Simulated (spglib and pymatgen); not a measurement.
This cell was written in a non-standard basis with a shifted origin.

```cif
data_Na8Se12Sn4
_chemical_formula_sum 'Na8 Se12 Sn4'
_space_group_name_H-M_alt 'P 1'
_space_group_IT_number 1
_cell_length_a 7.49983
_cell_length_b 17.40732
_cell_length_c 17.91436
_cell_angle_alpha 141.447
_cell_angle_beta 65.251
_cell_angle_gamma 80.829
loop_
_space_group_symop_operation_xyz
  'x, y, z'
loop_
_atom_site_label
_atom_site_type_symbol
_atom_site_fract_x
_atom_site_fract_y
_atom_site_fract_z
_atom_site_occupancy
Na1 Na 0.47934 0.18563 0.52340 1
Na2 Na 0.13756 0.00455 0.39506 1
Na3 Na 0.22974 0.05799 0.08808 1
Na4 Na 0.56164 0.55799 0.75618 1
Na5 Na 0.05526 0.63219 0.16228 1
Na6 Na 0.19030 0.50455 0.34232 1
Na7 Na 0.42660 0.68563 0.57614 1
Na8 Na 0.38716 0.13219 0.83038 1
Se1 Se 0.91039 0.82530 0.87116 1
Se2 Se 0.79248 0.96870 0.77872 1
Se3 Se 0.80420 0.65213 0.37211 1
Se4 Se 0.10102 0.03805 0.25803 1
Se5 Se 0.93266 0.72148 0.03150 1
Se6 Se 0.51588 0.15213 0.66043 1
Se7 Se 0.68424 0.46870 0.88696 1
Se8 Se 0.27383 0.32530 0.50772 1
Se9 Se 0.82442 0.22148 0.13974 1
Se10 Se 0.70651 0.36488 0.04730 1
Se11 Se 0.34307 0.86488 0.41074 1
Se12 Se 0.81270 0.53805 0.54635 1
Sn1 Sn 0.42391 0.26871 0.29869 1
Sn2 Sn 0.19299 0.92147 0.61977 1
Sn3 Sn 0.75559 0.76871 0.96701 1
Sn4 Sn 0.86131 0.42147 0.95145 1
```

Question: Reduce this cell to its standard setting and name the space group.

Answer: Monoclinic, point group 2/m, Pearson symbol mP24; the primitive cell holds 24 atoms. Sites, in one of the equivalent choices of origin:

Space group P2₁/c (No. 14); a = 7.2780 Å, b = 16.2689 Å, c = 6.1918 Å, α = γ = 90.00°, β = 112.89°

```csv
atom,site,symmetry,x,y,z
Na,4e,1,0.2351,0.0264,0.3256
Na,4e,1,0.5501,0.1659,0.0130
Sn,4e,1,0.0451,0.8342,0.3715
Se,4e,1,0.5914,0.3558,0.0343
Se,4e,1,0.1965,0.4459,0.3229
Se,4e,1,0.0139,0.1817,0.2441
```

The structure is the DFT-relaxed one (GGA, GGA+U or r2SCAN) of Materials Project entry mp-568543. Analysis: spglib and pymatgen, 0.01 Å.
